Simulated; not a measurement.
A thermal frame of Li2O (antifluorite type), cell Li64O32, begun in the crystal structure [in the run: it stayed crystalline; mean temperature 290 K (target 300 K); density 2.02 g/cm³], from MD with r2SCAN at 300 K. These are r2SCAN (plane waves, PAW) values and carry that method's errors.

```
Property                                           Value
-----------------  -------------------------------------
plane-wave cutoff                                 500 eV
k-points                                          Γ only
Fermi-Dirac width                               0.026 eV
spin               not polarised; no spin-orbit coupling
```

A check of the k-sampling: on the last frame of the same run a denser mesh moved the r2SCAN forces by 0.002 eV/Å rms, the static pressure by -0.04 GPa and the free energy by -2 meV/atom.

```
CELL_PARAMETERS angstrom
      9.23305     0.00000     0.00000
      0.00000     9.23305     0.00000
      0.00000     0.00000     9.23305
ATOMIC_POSITIONS crystal
  Li 0.14337 0.36604 0.36137
  Li 0.14845 0.10957 0.35406
  Li 0.12878 0.10988 0.12506
  Li 0.13330 0.36882 0.11855
  Li 0.37642 0.35748 0.11397
  Li 0.37004 0.11731 0.11655
  Li 0.40963 0.10703 0.36607
  Li 0.38830 0.37050 0.36786
  O  0.00576 0.00029 0.99921
  O  0.01304 0.25136 0.23744
  O  0.26674 0.99210 0.24431
  O  0.25495 0.23413 0.00697
  Li 0.14792 0.37896 0.87548
  Li 0.13588 0.11435 0.88710
  Li 0.14119 0.11163 0.61691
  Li 0.15424 0.36297 0.62833
  Li 0.39015 0.36862 0.62340
  Li 0.38667 0.11462 0.60384
  Li 0.37509 0.12357 0.87944
  Li 0.40130 0.36800 0.86755
  O  0.01985 0.98498 0.48911
  O  0.01059 0.23544 0.74267
  O  0.27191 0.98160 0.74216
  O  0.26511 0.24380 0.50194
  Li 0.13618 0.85732 0.37993
  Li 0.13797 0.61271 0.36746
  Li 0.12983 0.61020 0.13126
  Li 0.13519 0.86290 0.12017
  Li 0.37963 0.86835 0.11130
  Li 0.37551 0.62994 0.11199
  Li 0.38552 0.61887 0.35792
  Li 0.38927 0.86804 0.37162
  O  0.02054 0.48892 0.99162
  O  0.00921 0.74326 0.23881
  O  0.26556 0.49809 0.23171
  O  0.25723 0.74136 0.00047
  Li 0.14784 0.84912 0.86385
  Li 0.13781 0.62095 0.86547
  Li 0.14649 0.62198 0.61833
  Li 0.14201 0.86488 0.61862
  Li 0.40855 0.85970 0.61463
  Li 0.40407 0.62772 0.59872
  Li 0.39669 0.61476 0.86199
  Li 0.39810 0.88286 0.86962
  O  0.03135 0.49602 0.48646
  O  0.01357 0.73915 0.74490
  O  0.27844 0.49406 0.74931
  O  0.27314 0.73693 0.48915
  Li 0.63088 0.35616 0.35196
  Li 0.66458 0.11329 0.36580
  Li 0.63425 0.12281 0.11612
  Li 0.62663 0.35510 0.11279
  Li 0.89939 0.36540 0.11714
  Li 0.88382 0.12487 0.12487
  Li 0.90399 0.10487 0.36081
  Li 0.89372 0.35865 0.36714
  O  0.50599 0.00558 0.98296
  O  0.50936 0.23862 0.24769
  O  0.76240 0.99917 0.24833
  O  0.76334 0.23857 0.99111
  Li 0.65955 0.35117 0.86009
  Li 0.62032 0.10887 0.84963
  Li 0.62732 0.11925 0.60298
  Li 0.66348 0.36263 0.59125
  Li 0.90275 0.35695 0.60751
  Li 0.89200 0.11090 0.61158
  Li 0.87495 0.13090 0.85879
  Li 0.90472 0.37204 0.85427
  O  0.52082 0.99247 0.49556
  O  0.51082 0.24032 0.73567
  O  0.75738 0.99034 0.73451
  O  0.78280 0.23567 0.47035
  Li 0.63383 0.87079 0.34853
  Li 0.64475 0.62229 0.36231
  Li 0.64424 0.59756 0.11957
  Li 0.64267 0.87367 0.09959
  Li 0.88995 0.87242 0.12406
  Li 0.88274 0.62114 0.11180
  Li 0.90066 0.59877 0.36475
  Li 0.88297 0.85638 0.36385
  O  0.51349 0.49102 0.98060
  O  0.52189 0.74452 0.23722
  O  0.76548 0.48719 0.24160
  O  0.76923 0.73843 0.98755
  Li 0.66593 0.85558 0.84672
  Li 0.63503 0.60710 0.87882
  Li 0.65001 0.60039 0.62089
  Li 0.64269 0.86826 0.61595
  Li 0.88269 0.86209 0.60953
  Li 0.90639 0.62925 0.60663
  Li 0.87306 0.62064 0.86064
  Li 0.88997 0.87851 0.87888
  O  0.52046 0.48747 0.48605
  O  0.53223 0.74304 0.73275
  O  0.77142 0.48224 0.74542
  O  0.75963 0.74100 0.48704
```

Problem. Give the forces on atoms 7, 10, 49, 57, 75, 85 (eV/Å), the static pressure (no kinetic part), the Kohn-Sham gap at the supercell's Γ point.

Solution. 
```tsv
atom	Fx Fy Fz
Li7	-0.357 0.433 -0.175
O10	0.568 -0.945 0.488
Li49	0.524 0.644 0.289
O57	0.241 -0.552 0.960
Li75	-0.559 0.633 -0.049
Li85	-0.943 -0.210 0.263
```
* **static pressure (no kinetic part)**: -0.69 GPa
* **Kohn-Sham gap at the supercell's Γ point**: 5.53 eV
